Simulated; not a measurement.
Bond stretch in F2, singlet.

Methods: NEVPT2 = SC NEVPT2 on CASSCF(14,8)/cc-pVTZ, frozen core; RKS-PBE = unnamed code with restricted PBE/cc-pVTZ; NEVPT4(SD) = FIC NEVPT4(SD) on CASSCF(14,8)/cc-pVTZ, frozen core; UCCSD(T) = CCSD(T) on UHF/cc-pVTZ, frozen core; UKS-PBE = unrestricted PBE/cc-pVTZ; MRCISD+Q = FIC MRCISD+Q on CASSCF(14,8)/cc-pVTZ, frozen core.

Cost and agreement with MRCISD+Q over the 23 points of the scan, with MRCISD+Q as yardstick. Costs are rough ratios of core time on shared cores, each with its mean field (Kohn-Sham runs search longer for lower solutions than correlated ones do); the miss is the largest difference from MRCISD+Q of the curve after the mean shift, in eV.

Question: Which is the cheapest of these levels that stays within 0.28 eV of MRCISD+Q?

Answer: NEVPT2.

```
level       relative cost  largest difference
----------  -------------  ------------------
NEVPT2                  1               0.260
RKS-PBE                 2               1.850
NEVPT4(SD)              2               0.031
UCCSD(T)                4               0.304
UKS-PBE                 9               0.485
```

Costs within a factor of two of each other count as equal.

The restricted form behind RKS-PBE keeps the bonding electrons paired and can't separate into open-shell fragments. The unrestricted determinant behind UCCSD(T) is spin-contaminated at 1.38 to 5.56 Å (<S²> up to 1.0, against 0.00 for a pure singlet). The unrestricted determinant behind UKS-PBE is spin-contaminated at 1.71 to 5.56 Å (<S²> up to 1.0, against 0.00 for a pure singlet).
